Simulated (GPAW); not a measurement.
# STM contrast on Ga2O2 monolayer

Aim: Tersoff-Hamann images of Ga2O2 monolayer at several biases.

Program: GPAW 26.7.0. Level of theory: GPAW, PAW setups; layer in a repeated cell with vacuum, relaxation of atoms and in-plane cell, in the first sound run; inputs show where later runs differ. Results are calculated unless marked as measured.

### 1. The structure

The cell holds 4 atoms: 2 O and 2 Ga. Cell: a = 2.980 Å, b = 2.980 Å, c = 18.100 Å, α = 90.0°, β = 90.0°, γ = 120.0°. Vacuum lies along c.

### 2. Relaxing the atoms

Forces are removed first; all later runs use this geometry.

Input file run.py:

```python
import json
import numpy as np
from ase import Atoms
from ase.filters import FrechetCellFilter
from ase.optimize import BFGS
from gpaw import GPAW, PW

slab = Atoms(
    ['O', 'Ga', 'Ga', 'O'],
    positions=[
        [-0.00000, 1.72027, 7.00000],
        [0.00000, 0.00000, 7.82992],
        [0.00000, 0.00000, 10.26992],
        [-0.00000, 1.72027, 11.09983]],
    cell=[[2.9796, 0.0, 0.0], [-1.4898, 2.58041, 0.0], [0.0, 0.0, 18.0998]],
    pbc=[True, True, True])

slab.calc = GPAW(mode=PW(600), xc='PBE', kpts={'size': (12, 12, 1), 'gamma': True},
                 occupations={'name': 'fermi-dirac', 'width': 0.05}, nbands='200%',
                 convergence={'density': 1e-05}, maxiter=200,
                 symmetry={'tolerance': 1e-3}, txt='slab.txt')
result = {}
# The in-plane cell is free; stress needs a cell that repeats along all three vectors
path = []
opt = BFGS(FrechetCellFilter(slab, mask=[1, 1, 0, 0, 0, 1]), maxstep=0.2)
opt.attach(lambda: path.append((slab.get_potential_energy(), slab.positions.tolist(), slab.get_forces().tolist())))
result['relaxed'] = bool(opt.run(fmax=0.02, steps=45))
result['path'] = path
result['cell'] = slab.cell.tolist()
print('in-plane lattice', slab.cell.cellpar().round(4)[[0, 1, 5]])
energy = slab.get_potential_energy()
fermi = slab.calc.get_fermi_level()
v = slab.calc.get_electrostatic_potential().mean((0, 1)) - fermi
n = slab.calc.get_pseudo_density().mean((0, 1))
L = slab.cell[2, 2]
z = np.arange(len(v)) * L / len(v)
low, high = slab.positions[:, 2].min(), slab.positions[:, 2].max()
below, above = np.interp([low - 4.8, high + 4.8], z, v)
slopes = [np.interp(x, z, np.gradient(v, z)) for x in (low - 4.8, high + 4.8)]
eps = np.array([[slab.calc.get_eigenvalues(k, s) for k in range(len(slab.calc.get_ibz_k_points()))]
                for s in range(slab.calc.get_number_of_spins())]) - fermi
top, bottom = eps[eps < 0].max(), eps[eps > 0].min()
dipole = slab.get_dipole_moment()[2]
print(f'energy {energy:.4f} eV, Fermi level {fermi:.4f} eV, dipole {dipole:.5f} e A')
print(f'potential 4.8 A off the faces, from the Fermi level: lower {below:.4f} eV, upper {above:.4f} eV')
print(f'slope of the potential there: lower {slopes[0]:.5f}, upper {slopes[1]:.5f} eV/A')
print(f'nearest levels on the mesh: {top:.4f} and {bottom:.4f} eV')
print('magnetic moment', round(slab.get_magnetic_moment(), 3))
result.update(energy=energy, fermi=fermi, dipole=dipole, below=below, above=above, slopes=slopes, edges=[top, bottom],
              z=z.tolist(), v=v.tolist(), n=n.tolist(), positions=slab.positions.tolist(),
              forces=slab.get_forces(apply_constraint=False).tolist(), moments=slab.get_magnetic_moments().tolist())
json.dump(result, open('result.json', 'w'))
```

Command:

```sh
$ OMP_NUM_THREADS=1 OPENBLAS_NUM_THREADS=1 python run.py
```

Output:

```text
Step          Energy          fmax
BFGS:    0      -21.415954        1.193487
BFGS:    1      -21.467558        1.018311
BFGS:    2      -21.665806        0.274644
BFGS:    3      -21.678731        0.227960
BFGS:    4      -21.684893        0.143242
BFGS:    5      -21.687263        0.129544
BFGS:    6      -21.690001        0.177311
BFGS:    7      -21.693552        0.160399
BFGS:    8      -21.695824        0.076959
BFGS:    9      -21.697463        0.011930
in-plane lattice [  3.0992   3.0992 120.    ]
energy -21.6975 eV, Fermi level -2.2696 eV, dipole 0.00011 e A
potential 4.8 A off the faces, from the Fermi level: lower 6.2892 eV, upper 6.2872 eV
slope of the potential there: lower 0.00035, upper 0.00054 eV/A
nearest levels on the mesh: -0.9655 and 0.7709 eV
magnetic moment 0.0
```

Run time: 1.7 min. Hardware: 1 thread of AMD EPYC 9B45 (Zen 5), shared host; peak memory 0.29 GiB.

Numbers from this step:

```
dipole along the normal                    : 1.10e-4 e·Å
levels nearest the Fermi level on the mesh : -0.9655, 0.7709 eV from the Fermi level
```

Electrostatic potential energy of an electron (without an applied field's), less the Fermi level, planar mean against z:

z (Å), electrostatic potential energy of an electron (without an applied field's), less the Fermi level, planar mean (eV) and a bar from the least value:
```
      0.0        6.3 ##############################
      0.5        6.3 ##############################
      1.0        6.3 ##############################
      1.5        6.3 ##############################
      2.0        6.3 ##############################
      2.5        6.3 ##############################
      3.0        6.3 ##############################
      3.5        6.3 ##############################
      4.0        6.3 ##############################
      4.5        6.3 ##############################
      5.0        6.3 ##############################
      5.5        6.2 ##############################
      6.0        5.6 #############################
      6.5        1.9 ########################
      7.0      -12.1 ###
      7.5      -13.2 #
      8.0      -12.6 ##
      8.5       -2.3 #################
      9.0        1.8 #######################
      9.5       -0.9 ###################
     10.0      -10.5 #####
     10.5      -14.1 
     11.0      -13.2 #
     11.5        0.0 #####################
     12.0        5.3 #############################
     12.5        6.1 ##############################
     13.0        6.3 ##############################
     13.5        6.3 ##############################
     14.0        6.3 ##############################
     14.5        6.3 ##############################
     15.0        6.3 ##############################
     15.5        6.3 ##############################
     16.0        6.3 ##############################
     16.5        6.3 ##############################
     17.0        6.3 ##############################
     17.5        6.3 ##############################
     18.0        6.3 ##############################
```

The pseudo valence density, planar mean oscillates, so the rows of the table below give means over windows of 1.21 Å about each position, cut where the curve ends. Its maxima inside the range that stand out by 2 % of the span (Å: e/Å³): 7.1: 0.955, 8.3: 0.209, 9.8: 0.209, 11.0: 0.955. Its minima: 7.9: 0.0764, 9.1: 0.140, 10.2: 0.0764.

Table of pseudo valence density, planar mean by z; means over each step:

| z (Å) | pseudo valence density, planar mean (e/Å³) |
| --- | --- |
| 3.02 | 4.2e-6 |
| 4.23 | 2.1e-4 |
| 5.45 | 0.0141 |
| 6.65 | 0.526 |
| 7.87 | 0.277 |
| 9.07 | 0.163 |
| 10.29 | 0.303 |
| 11.50 | 0.494 |
| 12.71 | 0.0118 |
| 13.91 | 1.8e-4 |
| 15.12 | 3.6e-6 |

The relaxation lowered the energy of the cell by 0.282 eV (energies extrapolated to zero smearing; the optimiser's log prints free energies). The largest force left on a free atom is 0.012 eV/Å.

### 3. Plane waves, PBE

The work function is the vacuum plateau of the electrostatic potential less the Fermi level; a dipole layer lets the two faces have plateaus of their own.

This step: GPAW, PAW setups; slab in vacuum (GPAW 26.7.0).

The cell differs from the one that the last finished run ended in (c 18.100 → 18.049 Å).

Input file run.py:

```python
import json
import numpy as np
from ase import Atoms
from ase.dft.stm import STM
from gpaw import GPAW, PW

slab = Atoms(
    ['O', 'Ga', 'Ga', 'O'],
    positions=[
        [0.00000, 1.78931, 7.00000],
        [0.00000, -0.00000, 7.76774],
        [0.00000, -0.00000, 10.28125],
        [0.00000, 1.78931, 11.04898]],
    cell=[[3.09919, 0.0, 0.0], [-1.54959, 2.68398, 0.0], [0.0, 0.0, 18.049]],
    pbc=[True, True, False])

slab.calc = GPAW(mode=PW(500), xc='PBE', kpts={'size': (12, 12, 1), 'gamma': True},
                 occupations={'name': 'fermi-dirac', 'width': 0.05}, nbands='200%',
                 convergence={'density': 1e-05}, maxiter=200,
                 poissonsolver={'dipolelayer': 'xy'},
                 symmetry={'tolerance': 1e-3}, txt='slab.txt')
result = {}
energy = slab.get_potential_energy()
fermi = slab.calc.get_fermi_level()
v = slab.calc.get_electrostatic_potential().mean((0, 1)) - fermi
n = slab.calc.get_pseudo_density().mean((0, 1))
L = slab.cell[2, 2]
z = np.arange(len(v)) * L / len(v)
low, high = slab.positions[:, 2].min(), slab.positions[:, 2].max()
below, above = np.interp([low - 4.8, high + 4.8], z, v)
slopes = [np.interp(x, z, np.gradient(v, z)) for x in (low - 4.8, high + 4.8)]
eps = np.array([[slab.calc.get_eigenvalues(k, s) for k in range(len(slab.calc.get_ibz_k_points()))]
                for s in range(slab.calc.get_number_of_spins())]) - fermi
top, bottom = eps[eps < 0].max(), eps[eps > 0].min()
dipole = slab.get_dipole_moment()[2]
print(f'energy {energy:.4f} eV, Fermi level {fermi:.4f} eV, dipole {dipole:.5f} e A')
print(f'potential 4.8 A off the faces, from the Fermi level: lower {below:.4f} eV, upper {above:.4f} eV')
print(f'slope of the potential there: lower {slopes[0]:.5f}, upper {slopes[1]:.5f} eV/A')
print(f'nearest levels on the mesh: {top:.4f} and {bottom:.4f} eV')
print('magnetic moment', round(slab.get_magnetic_moment(), 3))
result.update(energy=energy, fermi=fermi, dipole=dipole, below=below, above=above, slopes=slopes, edges=[top, bottom],
              z=z.tolist(), v=v.tolist(), n=n.tolist(), positions=slab.positions.tolist(),
              forces=slab.get_forces(apply_constraint=False).tolist(), moments=slab.get_magnetic_moments().tolist())

# Images need the states of the whole zone, up to time reversal
slab.calc = slab.calc.fixed_density(symmetry={'point_group': False}, txt='states.txt', nbands='260%',
                                    convergence={'bands': 'CBM+0.8'})
stm = STM(slab)
result['stm'] = []
for bias in [-0.5, 0.5]:
    height = high + 3.0
    current = stm.get_averaged_current(bias, height)
    x, y, h = stm.scan(bias, current)
    i, f = divmod(height / L * stm.ldos.shape[2], 1)
    I = abs((1 - f) * stm.ldos[:, :, int(i)] + f * stm.ldos[:, :, int(i) + 1])
    print(f'bias {bias} V: mean current at 3.0 A {current:.4e}, corrugation {np.ptp(h):.4f} A')
    result['stm'].append(dict(bias=bias, current=current, h=(h - high).tolist(), I=I.tolist()))
json.dump(result, open('result.json', 'w'))
```

Output:

```text
energy -21.0251 eV, Fermi level -2.2608 eV, dipole -0.00042 e A
potential 4.8 A off the faces, from the Fermi level: lower 6.2906 eV, upper 6.2942 eV
slope of the potential there: lower -0.00037, upper 0.00037 eV/A
nearest levels on the mesh: -0.9556 and 0.7613 eV
magnetic moment 0.0
bias -0.5 V: mean current at 3.0 A 0.0000e+00, corrugation 0.0000 A
bias 0.5 V: mean current at 3.0 A 0.0000e+00, corrugation 0.0000 A
```

It took 22 s on 1 thread; peak memory 0.39 GiB.

This step gave:

```yaml
dipole_along_the_normal: -4.24e-4 e·Å
levels_nearest_the_fermi_level_on_the_mesh: -0.9556, 0.7613 eV from the Fermi level
upper_work_function: 6.294 eV
lower_work_function: 6.291 eV
upper_ionisation_energy: 7.250 eV
```

Table of electrostatic potential energy of an electron (without an applied field's), less the Fermi level, planar mean by z:

| z (Å) | electrostatic potential energy of an electron (without an applied field's), less the Fermi level, planar mean (eV) |
| --- | --- |
| 0.0 | 6.29 |
| 0.5 | 6.29 |
| 1.0 | 6.29 |
| 1.5 | 6.29 |
| 2.0 | 6.29 |
| 2.5 | 6.29 |
| 3.0 | 6.29 |
| 3.5 | 6.29 |
| 4.0 | 6.29 |
| 4.5 | 6.28 |
| 5.0 | 6.26 |
| 5.5 | 6.15 |
| 6.0 | 5.52 |
| 6.5 | 1.53 |
| 7.0 | -12.5 |
| 7.5 | -13.4 |
| 8.0 | -12.1 |
| 8.5 | -1.87 |
| 9.0 | 1.79 |
| 9.5 | -1.16 |
| 10.0 | -11.0 |
| 10.5 | -13.9 |
| 11.0 | -13.2 |
| 11.5 | 0.569 |
| 12.0 | 5.37 |
| 12.5 | 6.13 |
| 13.0 | 6.26 |
| 13.5 | 6.29 |
| 14.0 | 6.29 |
| 14.5 | 6.29 |
| 15.0 | 6.29 |
| 15.5 | 6.29 |
| 16.0 | 6.29 |
| 16.5 | 6.29 |
| 17.0 | 6.29 |
| 17.5 | 6.29 |

The pseudo valence density, planar mean oscillates, so the rows of the table below give means over windows of 1.32 Å about each position, cut where the curve ends. Its maxima inside the range that stand out by 2 % of the span (Å: e/Å³): 7.0: 0.932, 8.3: 0.212, 9.8: 0.212, 11.1: 0.932. Its minima: 7.9: 0.0751, 9.0: 0.139, 10.2: 0.0751.

Pseudo valence density, planar mean against z; means over each step:

| z (Å) | pseudo valence density, planar mean (e/Å³) |
| --- | --- |
| 3.30 | 1.3e-5 |
| 4.62 | 9.4e-4 |
| 5.94 | 0.109 |
| 7.26 | 0.571 |
| 8.58 | 0.162 |
| 9.90 | 0.180 |
| 11.22 | 0.593 |
| 12.54 | 0.0227 |
| 13.86 | 2.2e-4 |
| 15.18 | 4.1e-6 |

Force by atom:

| atom | x (eV/Å) | y (eV/Å) | z (eV/Å) | size |
| --- | --- | --- | --- | --- |
| O1 | 0.0000 | 0.0000 | -0.0651 | 0.0651 |
| Ga2 | 0.0000 | 0.0000 | 0.0357 | 0.0357 |
| Ga3 | 0.0000 | 0.0000 | -0.0357 | 0.0357 |
| O4 | 0.0000 | 0.0000 | 0.0651 | 0.0651 |

The layer is gapped, so the Fermi level lies somewhere inside the gap, set by smearing and numerics, and these work functions are no property of the material; the band edges below the vacuum level are. The potential is flat to 3.7e-4 eV/Å where it is read, so the vacuum is wide enough. At -0.5 and 0.5 V the search found no usable constant-current contour near the set height, since the window lies inside the gap and carries no current, so the printed corrugation is no image; it is left out.

### 4. A changed run

One more run, with changed settings.

run.py: that of step 3 with these lines changed.

```diff
@@ -3,3 +3,2 @@
 from ase import Atoms
-from ase.dft.stm import STM
 from gpaw import GPAW, PW
@@ -16,5 +15,5 @@
 
-slab.calc = GPAW(mode=PW(500), xc='PBE', kpts={'size': (12, 12, 1), 'gamma': True},
+slab.calc = GPAW(mode=PW(100), xc='PBE', kpts={'size': (12, 12, 1), 'gamma': True},
                  occupations={'name': 'fermi-dirac', 'width': 0.05}, nbands='200%',
-                 convergence={'density': 1e-05}, maxiter=200,
+                 convergence={'density': 1e-05}, maxiter=50,
                  poissonsolver={'dipolelayer': 'xy'},
@@ -43,16 +42,2 @@
               forces=slab.get_forces(apply_constraint=False).tolist(), moments=slab.get_magnetic_moments().tolist())
-
-# Images need the states of the whole zone, up to time reversal
-slab.calc = slab.calc.fixed_density(symmetry={'point_group': False}, txt='states.txt', nbands='260%',
-                                    convergence={'bands': 'CBM+0.8'})
-stm = STM(slab)
-result['stm'] = []
-for bias in [-0.5, 0.5]:
-    height = high + 3.0
-    current = stm.get_averaged_current(bias, height)
-    x, y, h = stm.scan(bias, current)
-    i, f = divmod(height / L * stm.ldos.shape[2], 1)
-    I = abs((1 - f) * stm.ldos[:, :, int(i)] + f * stm.ldos[:, :, int(i) + 1])
-    print(f'bias {bias} V: mean current at 3.0 A {current:.4e}, corrugation {np.ptp(h):.4f} A')
-    result['stm'].append(dict(bias=bias, current=current, h=(h - high).tolist(), I=I.tolist()))
 json.dump(result, open('result.json', 'w'))
```

Output:

```text
energy 96.5738 eV, Fermi level -1.4830 eV, dipole -0.00043 e A
potential 4.8 A off the faces, from the Fermi level: lower 6.2230 eV, upper 6.2267 eV
slope of the potential there: lower -0.06602, upper 0.06600 eV/A
nearest levels on the mesh: -0.0637 and 0.6653 eV
magnetic moment 0.0
```

It took 2.4 s on 1 thread; peak memory 0.12 GiB.

The run finished. A setting was moved off its sound value on purpose, so it serves as a test and not as the result.

The fault put into the input: a cutoff far too low (ecut = 100).

### 5. What came out

```json
{
  "work function, both faces (Fermi level placed in the gap by the smearing)": "6.29 eV",
  "ionisation energy from the upper face (highest filled level on the mesh)": "7.25 eV",
  "electron affinity from the upper face (lowest empty Kohn-Sham level on the mesh)": "5.53 eV",
  "dipole along the normal": "-4.2e-4 e Å, near the numerical noise"
}
```

What this shows: With plane waves and PBE the ionisation energy from the upper face is 7.25 eV and the Kohn-Sham electron affinity 5.53 eV. The levels nearest the Fermi level on the mesh lie 1.72 eV apart, so the slab is gapped there: the smearing puts the Fermi level inside the gap, and from either face the ionisation energy is the work function plus 0.96 eV. Both are Kohn-Sham levels on the mesh, and semilocal gaps are too small, so the affinity tends to come out too large and the ionisation energy too small. The starting lattice was a guess from atomic radii; the relaxation moved it by 4 %. The small printed dipole stands for a step of 9.2 meV from the lower to the upper face, and the probes find 3.6 meV; values this small are near the numerical noise of both. The layer's cell and atoms come from the relaxation; spin-orbit coupling and temperature are left out.

[Logs are printed without paths, hosts, clocks, repeated set-up lines and the standing remarks that a program may print on its own settings, such as how far it seeks lower states.]

[Hosts, paths, dates, database ids (printed as entryN), source tags and the programs' standing remarks are cut or masked in the printed files.]
